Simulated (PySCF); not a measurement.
Gas-phase reaction: 3 GeH₃Cl = Ge₃H₈ + HCl + 2 Cl

Energies from PySCF, thermal terms from the rigid-rotor harmonic-oscillator model, ideal gas at 1 bar. † marks an energy on the PBE0/def2-TZVP geometry and frequencies. MP2 and CCSD(T) freeze the core. Open shells (unrestricted): Cl (multiplicity 2); the rest are closed-shell singlets. Spin-orbit splitting is ignored; it lowers the true energy and changes the entropy of Cl. Ge: all electrons, no relativistic terms. MP2 isn't extrapolated to the basis-set limit. CCSD(T) isn't extrapolated to the basis-set limit.

HF/def2-TZVP† gives ΔH°(298 K) = 459 kJ.

**Question.** What do MP2/def2-SVP†, CCSD(T)/def2-SVP†, ωB97M-V/def2-TZVP† give?

**Answer.** MP2/def2-SVP†: 525 kJ; CCSD(T)/def2-SVP†: 500 kJ; ωB97M-V/def2-TZVP†: 570 kJ. For scale, ΔH°(298 K) is 459 kJ at this level, 570 kJ at ωB97M-V/def2-TZVP†, and runs from 430 to 623 kJ over the 18 levels computed.
